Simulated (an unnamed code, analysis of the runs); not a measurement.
# methoxyphenylene with methyl sulfide ends, between Au (111) faces with adatoms, part 3 of 3

Aim: how well does this molecule conduct, and through which levels?

unnamed code; DFT PBE, plane waves, PAW; transmission of a junction between electrodes (the session's first sound run).

So far, conductance of the junction (G₀): step 3 (the open system) 0.00576.

## 4. Landauer integrals

This step: Landauer integrals over the computed T(E), interpolated linearly between its energies (analysis of the runs above).

Conductance and thermopower are moments of T(E) over the thermal window; sliding the window along E stands for a gate that leaves T(E) rigid.

Numbers from this step:

- conductance at 300 K, interpolated from T(E): 0.005716 G₀
- thermopower at 300 K: 1.440 μV/K
- Lorenz number over L0: 1.025

T(E) held rigid; rough near sharp steps of T(E). Conductance at 300 K against shift of the leads' level:

| shift of the leads' level (eV) | conductance at 300 K (G₀) |
| --- | --- |
| -0.900 | 0.00843 |
| -0.850 | 0.00766 |
| -0.800 | 0.00706 |
| -0.750 | 0.00661 |
| -0.700 | 0.00630 |
| -0.650 | 0.00612 |
| -0.600 | 0.00602 |
| -0.550 | 0.00591 |
| -0.500 | 0.00572 |
| -0.450 | 0.00551 |
| -0.400 | 0.00539 |
| -0.350 | 0.00544 |
| -0.300 | 0.00573 |
| -0.250 | 0.00594 |
| -0.200 | 0.00629 |
| -0.150 | 0.00630 |
| -0.100 | 0.00594 |
| -0.050 | 0.00583 |
| 0.000 | 0.00572 |
| 0.050 | 0.00573 |
| 0.100 | 0.00584 |
| 0.150 | 0.00603 |
| 0.200 | 0.00626 |
| 0.250 | 0.00618 |
| 0.300 | 0.00552 |
| 0.350 | 0.00501 |
| 0.400 | 0.00490 |
| 0.450 | 0.00500 |
| 0.500 | 0.00521 |
| 0.550 | 0.00550 |
| 0.600 | 0.00579 |
| 0.650 | 0.00618 |
| 0.700 | 0.00665 |
| 0.750 | 0.00719 |
| 0.800 | 0.00775 |
| 0.850 | 0.00826 |
| 0.900 | 0.00915 |

T(E) held rigid; rough near sharp steps of T(E). Table of thermopower at 300 K by shift of the leads' level:

| shift of the leads' level (eV) | thermopower at 300 K (μV/K) |
| --- | --- |
| -0.900 | 14.9 |
| -0.850 | 13.1 |
| -0.800 | 10.8 |
| -0.750 | 8.43 |
| -0.700 | 5.80 |
| -0.650 | 3.23 |
| -0.600 | 2.56 |
| -0.550 | 3.75 |
| -0.500 | 5.09 |
| -0.450 | 4.44 |
| -0.400 | 1.00 |
| -0.350 | -4.52 |
| -0.300 | -7.09 |
| -0.250 | -5.29 |
| -0.200 | -6.63 |
| -0.150 | 6.30 |
| -0.100 | 4.73 |
| -0.050 | 3.01 |
| 0.000 | 1.44 |
| 0.050 | -1.78 |
| 0.100 | -3.65 |
| 0.150 | -4.94 |
| 0.200 | -2.38 |
| 0.250 | 9.02 |
| 0.300 | 16.1 |
| 0.350 | 8.64 |
| 0.400 | 0.0630 |
| 0.450 | -4.51 |
| 0.500 | -7.00 |
| 0.550 | -7.84 |
| 0.600 | -8.44 |
| 0.650 | -10.3 |
| 0.700 | -11.1 |
| 0.750 | -11.3 |
| 0.800 | -10.3 |
| 0.850 | -11.6 |
| 0.900 | -18.4 |

The two levels move by half the bias each and T(E) is held rigid. Current from the zero-bias T(E) against bias:

```
bias (V)  current from the zero-bias T(E) (μA)
   0.000                                     0
   0.100                                0.0445
   0.200                                0.0897
   0.300                                 0.136
   0.400                                 0.185
   0.500                                 0.233
   0.600                                 0.278
   0.700                                 0.320
   0.800                                 0.360
   0.900                                 0.400
   1.000                                 0.442
   1.100                                 0.485
   1.200                                 0.530
   1.300                                 0.577
   1.400                                 0.625
   1.500                                 0.677
   1.600                                 0.733
   1.700                                 0.792
   1.800                                 0.857
   1.900                                 0.929
```

By hand, Mott's formula: S = −(π²k²T/3e) d ln T/dE, and π²k²T/3e = 7.33 μV/K × eV at 300 K. The computed T is 0.00617 at -0.070 eV and 0.00581 at +0.070 eV, so d ln T/dE ≈ -0.428 per eV and S ≈ 3.14 μV/K, against 1.44 from the integrals.

The thermopower is 1.44 μV/K. The Lorenz ratio is 1.03, where the Wiedemann-Franz law gives 1. These values rest on a semilocal level alignment and on the mesh across the current. Moving the level by up to 0.1 eV either way gives -3.6 to 4.7 μV/K.

## 5. The free molecule

This step: DFT PBE, plane waves, PAW; relaxed free molecule in a box (unnamed code).

System of this step: free molecule COc1cc(SC)ccc1SC. The cell holds 24 atoms: 2 S, 9 C, 1 O and 12 H. Cell: a = 18.120 Å, b = 14.460 Å, c = 13.120 Å, α = 90.0°, β = 90.0°, γ = 90.0°. Vacuum lies along a, b and c.

The free, neutral molecule, closed with hydrogen where the bridge has an open valence and else unchanged, gives a gap to hold against the spacing of the resonances in T(E).

File input.yaml:

```yaml
crystal:
  lattice:
    - [18.12, 0.0, 0.0]
    - [0.0, 14.46, 0.0]
    - [0.0, 0.0, 13.12]
  atoms:
    - { symbol: S, position: [0.653519268, 0.4543688012, 0.4335905229] }
    - { symbol: C, position: [0.6959003391, 0.5676590079, 0.4248653295] }
    - { symbol: C, position: [0.5625572635, 0.4866215319, 0.4713355385] }
    - { symbol: C, position: [0.5026916422, 0.4582646575, 0.4120616289] }
    - { symbol: C, position: [0.4306629871, 0.4812385286, 0.441028149] }
    - { symbol: O, position: [0.3737646036, 0.4525175476, 0.3796279647] }
    - { symbol: C, position: [0.353552633, 0.3596986954, 0.4044734124] }
    - { symbol: C, position: [0.4173800683, 0.5352010782, 0.5279275253] }
    - { symbol: C, position: [0.4775977171, 0.5616093635, 0.5880866276] }
    - { symbol: C, position: [0.5495881644, 0.5373091847, 0.5602172869] }
    - { symbol: S, position: [0.3274388298, 0.5698907186, 0.5690695365] }
    - { symbol: C, position: [0.2992444411, 0.6376660289, 0.4595338282] }
    - { symbol: H, position: [0.6641591257, 0.612458649, 0.3739982176] }
    - { symbol: H, position: [0.7000291189, 0.5998926127, 0.5000029346] }
    - { symbol: H, position: [0.7516064563, 0.5602196463, 0.3939068178] }
    - { symbol: H, position: [0.511542013, 0.4182628877, 0.3429878049] }
    - { symbol: H, position: [0.3400748052, 0.3523771506, 0.4854831288] }
    - { symbol: H, position: [0.3042545322, 0.3422573193, 0.3603277135] }
    - { symbol: H, position: [0.3973513395, 0.3112033195, 0.3831778623] }
    - { symbol: H, position: [0.4690618266, 0.6015421926, 0.6573850432] }
    - { symbol: H, position: [0.5950620454, 0.558091268, 0.6091775873] }
    - { symbol: H, position: [0.3415169974, 0.6886382195, 0.4399683427] }
    - { symbol: H, position: [0.2483443709, 0.6745440741, 0.4783168202] }
    - { symbol: H, position: [0.2882971201, 0.5935995344, 0.3936367747] }
kpoints:
  mp_grid: { grid: [1, 1, 1] }
scf:
  occupations: { method: fixed }
hamiltonian:
  xc: pbe
relax:
  f_tol: 0.03
  max_steps: 40
output:
  eigenvalues: true
  write_potential: true
  write_density: true
  volumetric_format: npy
```

Run with:

```bash
dft run input.yaml --threads 8 --pin off --max-ram 16384MiB --backend cpu --events-out ev --progress --plain --runs-dir out
```

Numbers of over 12 decimals in the logs are rounded to 6 here.

The program printed:

```text
[...]
Crystal: 24 atoms, lattice volume = 3437.639 Å³
Basis set: ecut = 420 eV, 67211 PW (Γ), exchange–correlation on 250×200×180 points (8 copies of the dense FFT grid, shifted against one another)
Bands: 57, of which v1, the nominal top of the filled ones, is band 33 counted from 1 (32 counted from 0)
Symmetry: 1 space group operations
[...]
k-points: 1
[...]
SCF iter   1: F=—  HF=-4820.250964 eV  |F-HF|=—  |Δ(HF+E_count)|=         —  Δρ=1.23e-3  dr2=1.18e-1  ethr=1.77e-3  ⟨swp⟩=7.0  Hψ=236  notcnv=0  defer=22
[...]
SCF iter   7: F=-4820.250981 eV  HF=-4820.250981 eV  |F-HF|=4.14e-7  |Δ(HF+E_count)|=   1.24e-5  Δρ=5.71e-6  dr2=1.61e-6  ethr=8.37e-9  ⟨swp⟩=21.0  Hψ=576  notcnv=0
SCF 1 converged in 7 iterations: F = -4820.250981 eV  dr2 = 1.61e-6
[...]
relax step   1: F+E_penalty+E_count = -4820.25098054 eV  Δ(F+E_penalty+E_count) = +0.000e0 eV  max|allowed force component| = 5.945e-1 eV/Å  Δτ_max = 0.0000 Å  (7 SCF iters, dr2 threshold 2.25e-5 eV, accepted)
[...]
SCF iter   6: F=-4820.303738 eV  HF=-4820.303739 eV  |F-HF|=1.81e-7  |Δ(HF+E_count)|=   8.38e-6  Δρ=1.48e-5  dr2=5.52e-6  ethr=3.35e-8  ⟨swp⟩=24.0  Hψ=712  notcnv=0
SCF 2 converged in 6 iterations: F = -4820.303738 eV  dr2 = 5.52e-6
[...]
relax step   2: F+E_penalty+E_count = -4820.30373842 eV  Δ(F+E_penalty+E_count) = -5.276e-2 eV  max|allowed force component| = 2.595e-1 eV/Å  Δτ_max = 0.1310 Å  (6 SCF iters, dr2 threshold 2.21e-5 eV, accepted)
[...]
SCF iter   7: F=-4820.318292 eV  HF=-4820.318292 eV  |F-HF|=1.90e-8  |Δ(HF+E_count)|=   1.72e-7  Δρ=5.43e-6  dr2=7.43e-7  ethr=6.38e-9  ⟨swp⟩=26.0  Hψ=630  notcnv=0
SCF 3 converged in 7 iterations: F = -4820.318292 eV  dr2 = 7.43e-7
[...]
relax step   3: F+E_penalty+E_count = -4820.31829161 eV  Δ(F+E_penalty+E_count) = -1.455e-2 eV  max|allowed force component| = 2.196e-1 eV/Å  Δτ_max = 0.1652 Å  (7 SCF iters, dr2 threshold 4.21e-6 eV, accepted)
[... from here on, the SCF cycles and remarks between the steps are left out ...]
relax step   4: F+E_penalty+E_count = -4820.32545471 eV  Δ(F+E_penalty+E_count) = -7.163e-3 eV  max|allowed force component| = 1.417e-1 eV/Å  Δτ_max = 0.0667 Å  (6 SCF iters, dr2 threshold 9.19e-6 eV, accepted)
relax step   5: F+E_penalty+E_count = -4820.33475391 eV  Δ(F+E_penalty+E_count) = -9.299e-3 eV  max|allowed force component| = 2.306e-1 eV/Å  Δτ_max = 0.1870 Å  (7 SCF iters, dr2 threshold 8.36e-6 eV, accepted)
relax step   6: F+E_penalty+E_count = -4820.34014985 eV  Δ(F+E_penalty+E_count) = -5.396e-3 eV  max|allowed force component| = 3.119e-1 eV/Å  Δτ_max = 0.1608 Å  (6 SCF iters, dr2 threshold 2.21e-5 eV, accepted)
relax step   7: F+E_penalty+E_count = -4820.35016398 eV  Δ(F+E_penalty+E_count) = -1.001e-2 eV  max|allowed force component| = 2.708e-1 eV/Å  Δτ_max = 0.1090 Å  (5 SCF iters, dr2 threshold 9.73e-5 eV, accepted)
relax step   8: F+E_penalty+E_count = -4820.35970535 eV  Δ(F+E_penalty+E_count) = -9.541e-3 eV  max|allowed force component| = 1.932e-1 eV/Å  Δτ_max = 0.2000 Å  (6 SCF iters, dr2 threshold 5.53e-5 eV, accepted)
relax step   9: F+E_penalty+E_count = -4820.35446309 eV  Δ(F+E_penalty+E_count) = +5.242e-3 eV  max|allowed force component| = 2.474e-1 eV/Å  Δτ_max = 0.2000 Å  (6 SCF iters, dr2 threshold 1.90e-5 eV, rejected (line search))
relax step  10: F+E_penalty+E_count = -4820.37719561 eV  Δ(F+E_penalty+E_count) = -1.749e-2 eV  max|allowed force component| = 6.513e-2 eV/Å  Δτ_max = 0.0965 Å  (9 SCF iters, accepted)
relax step  11: F+E_penalty+E_count = -4820.38361263 eV  Δ(F+E_penalty+E_count) = -6.417e-3 eV  max|allowed force component| = 9.726e-2 eV/Å  Δτ_max = 0.0975 Å  (8 SCF iters, accepted)
relax step  12: F+E_penalty+E_count = -4820.38987444 eV  Δ(F+E_penalty+E_count) = -6.262e-3 eV  max|allowed force component| = 1.572e-1 eV/Å  Δτ_max = 0.1462 Å  (9 SCF iters, dr2 threshold 1.07e-6 eV, accepted)
relax step  13: F+E_penalty+E_count = -4820.38026358 eV  Δ(F+E_penalty+E_count) = +9.611e-3 eV  max|allowed force component| = 3.933e-1 eV/Å  Δτ_max = 0.1950 Å  (6 SCF iters, dr2 threshold 2.47e-5 eV, rejected (line search))
relax step  14: F+E_penalty+E_count = -4820.38634930 eV  Δ(F+E_penalty+E_count) = +3.525e-3 eV  max|allowed force component| = 3.072e-1 eV/Å  Δτ_max = 0.0975 Å  (9 SCF iters, rejected (line search))
relax step  15: F+E_penalty+E_count = -4820.39412174 eV  Δ(F+E_penalty+E_count) = -4.247e-3 eV  max|allowed force component| = 1.980e-2 eV/Å  Δτ_max = 0.0473 Å  (8 SCF iters, accepted)
relax step  16: F+E_penalty+E_count = -4820.39731095 eV  Δ(F+E_penalty+E_count) = -3.189e-3 eV  max|allowed force component| = 7.021e-2 eV/Å  Δτ_max = 0.0975 Å  (8 SCF iters, accepted)
relax step  17: F+E_penalty+E_count = -4820.39844433 eV  Δ(F+E_penalty+E_count) = -1.133e-3 eV  max|allowed force component| = 1.320e-1 eV/Å  Δτ_max = 0.1099 Å  (9 SCF iters, accepted)
relax step  18: F+E_penalty+E_count = -4820.40000394 eV  Δ(F+E_penalty+E_count) = -1.560e-3 eV  max|allowed force component| = 7.425e-2 eV/Å  Δτ_max = 0.0130 Å  (4 SCF iters, dr2 threshold 1.74e-5 eV, accepted)
relax step  19: F+E_penalty+E_count = -4820.40066029 eV  Δ(F+E_penalty+E_count) = -6.564e-4 eV  max|allowed force component| = 4.060e-2 eV/Å  Δτ_max = 0.0143 Å  (5 SCF iters, dr2 threshold 1.75e-6 eV, accepted)
relax step  20: F+E_penalty+E_count = -4820.40111485 eV  Δ(F+E_penalty+E_count) = -4.546e-4 eV  max|allowed force component| = 1.535e-2 eV/Å  Δτ_max = 0.0271 Å  (7 SCF iters, accepted)
relax step  21: F+E_penalty+E_count = -4820.40150558 eV  Δ(F+E_penalty+E_count) = -3.907e-4 eV  max|allowed force component| = 4.867e-2 eV/Å  Δτ_max = 0.0642 Å  (9 SCF iters, accepted)
relax step  22: F+E_penalty+E_count = -4820.40182834 eV  Δ(F+E_penalty+E_count) = -3.228e-4 eV  max|allowed force component| = 2.845e-2 eV/Å  Δτ_max = 0.0144 Å  (6 SCF iters, accepted)
relax step  23: F+E_penalty+E_count = -4820.40276732 eV  Δ(F+E_penalty+E_count) = -9.390e-4 eV  max|allowed force component| = 4.744e-2 eV/Å  Δτ_max = 0.0739 Å  (8 SCF iters, accepted)
relax step  24: F+E_penalty+E_count = -4820.40307688 eV  Δ(F+E_penalty+E_count) = -3.096e-4 eV  max|allowed force component| = 8.341e-2 eV/Å  Δτ_max = 0.0715 Å  (8 SCF iters, accepted)
relax step  25: F+E_penalty+E_count = -4820.40315527 eV  Δ(F+E_penalty+E_count) = -7.839e-5 eV  max|allowed force component| = 6.633e-2 eV/Å  Δτ_max = 0.0110 Å  (4 SCF iters, dr2 threshold 6.96e-6 eV, accepted)
relax step  26: F+E_penalty+E_count = -4820.40344339 eV  Δ(F+E_penalty+E_count) = -2.881e-4 eV  max|allowed force component| = 4.020e-2 eV/Å  Δτ_max = 0.0071 Å  (5 SCF iters, dr2 threshold 2.78e-6 eV, accepted)
SCF iter   1: F=—  HF=-4820.404585 eV  |F-HF|=—  |Δ(HF+E_count)|=         —  Δρ=5.51e-4  dr2=4.54e-3  ethr=6.37e-5  ⟨swp⟩=3.0  Hψ=110  notcnv=0  defer=22
[...]
SCF iter   7: F=-4820.403527 eV  HF=-4820.403527 eV  |F-HF|=2.77e-10  |Δ(HF+E_count)|=   5.24e-8  Δρ=7.64e-7  dr2=1.45e-8  ethr=1.52e-10  ⟨swp⟩=21.0  Hψ=520  notcnv=0
SCF 27 converged in 7 iterations: F = -4820.403527 eV  dr2 = 1.45e-8
relax step  27: F+E_penalty+E_count = -4820.40352668 eV  Δ(F+E_penalty+E_count) = -8.329e-5 eV  max|allowed force component| = 1.668e-2 eV/Å  Δτ_max = 0.0192 Å  (7 SCF iters, accepted)
[...]
SCF converged after 7 iterations
Free energy (F): -4820.403527 eV
[...]
Internal energy: -4820.403527 eV  (E = F + TS)
E sigma→0 (E₀):  -4820.403527 eV
Fermi energy:    -4.483559 eV
[...]
--- Forces (eV/Å), atoms counted from 1 ---
  atom   1  S      0.00112210     0.00213716     0.00261904
  atom   2  C     -0.00170182    -0.00192362    -0.00302920
  atom   3  C     -0.00017611     0.00188322    -0.00126470
  atom   4  C      0.00217500     0.00198592    -0.00021893
  atom   5  C     -0.00136100     0.00142789    -0.00084738
  atom   6  O      0.00105938    -0.01468468     0.00719612
  atom   7  C      0.00372840     0.01667780    -0.00742379
  atom   8  C     -0.00117028    -0.00228229     0.00152178
  atom   9  C      0.00130865     0.00737464    -0.00503233
  atom  10  C     -0.00098166    -0.00759264     0.00341295
  atom  11  S     -0.00018406     0.00076483     0.00098282
  atom  12  C      0.00087067    -0.00063139    -0.00011159
  atom  13  H      0.00030736     0.00047051    -0.00001531
  atom  14  H      0.00022765    -0.00030399     0.00082404
  atom  15  H     -0.00091185     0.00015468     0.00091516
  atom  16  H     -0.00104970    -0.00056708     0.00031719
  atom  17  H      0.00033173    -0.00209451    -0.00178333
  atom  18  H     -0.00017651    -0.00207212     0.00071231
  atom  19  H     -0.00321317    -0.00008197     0.00118933
  atom  20  H      0.00020548    -0.00197672     0.00100753
  atom  21  H     -0.00046561     0.00164310    -0.00091646
  atom  22  H     -0.00026176    -0.00023633    -0.00027170
  atom  23  H      0.00051525    -0.00037986     0.00022257
  atom  24  H     -0.00019429     0.00032109     0.00000807
  max |Σ_I F_I| component: 1.42e-5 eV/Å
--- Band table (eV) ---
  k-point 0: bands = [... 29 lower, -5.9236, -5.7295, -5.0570, -4.4836, -1.0850, -0.9001, -0.3656, -0.0425, ... 20 higher]
--- Relaxed structure (27 steps of the walk, 24 accepted, 0 SCFs on fresh bases) ---
  F+E_penalty+E_count = -4820.40352668 eV   max|allowed force component| = 1.668e-2 eV/Å
  atoms:
    - { symbol: S, position: [0.648751, 0.488366, 0.376654] }
    - { symbol: C, position: [0.714312, 0.546686, 0.458026] }
    - { symbol: C, position: [0.563023, 0.511317, 0.435078] }
    - { symbol: C, position: [0.500613, 0.472394, 0.388073] }
    - { symbol: C, position: [0.430298, 0.486209, 0.427977] }
    - { symbol: O, position: [0.371055, 0.447386, 0.377572] }
    - { symbol: C, position: [0.347780, 0.360292, 0.419353] }
    - { symbol: C, position: [0.419926, 0.541875, 0.515390] }
    - { symbol: C, position: [0.482629, 0.580039, 0.561454] }
    - { symbol: C, position: [0.553423, 0.564865, 0.523143] }
    - { symbol: S, position: [0.331994, 0.560865, 0.571129] }
    - { symbol: C, position: [0.282835, 0.620316, 0.469324] }
    - { symbol: H, position: [0.704923, 0.621612, 0.459344] }
    - { symbol: H, position: [0.713477, 0.518679, 0.535715] }
    - { symbol: H, position: [0.768496, 0.533028, 0.424051] }
    - { symbol: H, position: [0.506145, 0.430333, 0.319447] }
    - { symbol: H, position: [0.331042, 0.367969, 0.499530] }
    - { symbol: H, position: [0.300384, 0.337945, 0.373721] }
    - { symbol: H, position: [0.392265, 0.308647, 0.413204] }
    - { symbol: H, position: [0.475312, 0.623413, 0.628699] }
    - { symbol: H, position: [0.600355, 0.596137, 0.561739] }
    - { symbol: H, position: [0.309619, 0.686303, 0.451403] }
    - { symbol: H, position: [0.227236, 0.633657, 0.498946] }
    - { symbol: H, position: [0.279306, 0.576798, 0.401218] }
```

Wall time 94 s (8 threads of Arm Neoverse V2, shared host); peak memory 1.9 GiB.

The steps of the relaxation (22 of 27):

```
step  energy less that of the first step (eV)  largest force component (eV/Å)
   1                                   0.0000                          0.5945
   2                                  -0.0528                          0.2595
   3                                  -0.0673                          0.2196
   5                                  -0.0838                          0.2306
   6                                  -0.0892                          0.3119
   7                                  -0.0992                          0.2708
   8                                  -0.1087                          0.1932
  10                                  -0.1262                          0.0651
  11                                  -0.1326                          0.0973
  12                                  -0.1389                          0.1572
  13                                  -0.1293                          0.3933
  15                                  -0.1431                          0.0198
  16                                  -0.1463                          0.0702
  17                                  -0.1475                          0.1320
  18                                  -0.1490                          0.0742
  20                                  -0.1501                          0.0153
  21                                  -0.1505                          0.0487
  22                                  -0.1508                          0.0285
  23                                  -0.1518                          0.0474
  25                                  -0.1522                          0.0663
  26                                  -0.1525                          0.0402
  27                                  -0.1525                          0.0167
```

Relaxation steps 9, 13, 14 were tried and not accepted.

The atoms that moved most (Å):

```
atom      dx      dy      dz  length
 H13   0.739   0.132   1.120   1.348
 H14   0.244  -1.174   0.469   1.288
  S1  -0.086   0.492  -0.747   0.898
 H21   0.096   0.550  -0.622   0.836
 H23  -0.382  -0.591   0.271   0.754
 H15   0.306  -0.393   0.395   0.636
 C10   0.069   0.398  -0.486   0.633
  C2   0.334  -0.303   0.435   0.627
```

The relaxed structure:

```xyz
24
Lattice="18.1200 0.0000 0.0000 0.0000 14.4600 0.0000 0.0000 0.0000 13.1200" Properties=species:S:1:pos:R:3
S    11.7554    7.0618    4.9417
C    12.9433    7.9051    6.0093
C    10.2020    7.3936    5.7082
C     9.0711    6.8308    5.0915
C     7.7970    7.0306    5.6151
O     6.7235    6.4692    4.9537
C     6.3018    5.2098    5.5019
C     7.6091    7.8355    6.7619
C     8.7452    8.3874    7.3663
C    10.0280    8.1679    6.8636
S     6.0157    8.1101    7.4932
C     5.1250    8.9698    6.1575
H    12.7732    8.9885    6.0266
H    12.9282    7.5001    7.0286
H    13.9252    7.7076    5.5635
H     9.1713    6.2226    4.1912
H     5.9985    5.3208    6.5538
H     5.4430    4.8867    4.9032
H     7.1078    4.4630    5.4212
H     8.6127    9.0145    8.2485
H    10.8784    8.6201    7.3700
H     5.6103    9.9239    5.9224
H     4.1175    9.1627    6.5462
H     5.0610    8.3405    5.2640
```

Numbers from this step:

```
HOMO LUMO gap : 3.399 eV
```

The free molecule's gap is 3.40 eV. In the junction the levels shift and broaden, so this is a guide to their spacing and no more.

## 6. Outcome

```yaml
homo_lumo_gap_of_the_free_neutral_molecule: 3.40 eV
conductance_pbe: 0.00576 G₀
thermopower_pbe: 1.44 μV/K
```

What this shows: The junction conducts 0.00576 G₀ at 300 K. Semilocal functionals put a molecule's frontier levels too near the Fermi level, so conductances off resonance usually come out too high. The mesh of 4 × 4 points across the current is coarse: where the lead's channel count steps, T(E) can show bumps that belong to the mesh. Transport is coherent and elastic here: the atoms are frozen, so scattering by vibrations plays no part. Spin-orbit coupling is left out, which matters for the bands of heavy atoms. In 1 run the program finds the step of the lead's Hamiltonian too large, so longer leads may change the transmission. One term of the program's error estimate for a conductance, of a junction or of the perfect wire, reaches 26 % in this session. A cell with an odd number of electrons ran without spin; a level of the scatterer near the Fermi level could split if spin were allowed. A relaxation stopped at its step or time limit before it met its force limit, and the later steps went on from its last geometry, which is not a minimum.

[Logs are printed without paths, hosts, clocks, repeated set-up lines and the standing remarks that a program may print on its own settings, such as how far it seeks lower states.]

[Hosts, paths, dates, database ids (printed as entryN), source tags and the programs' standing remarks are cut or masked in the printed files.]
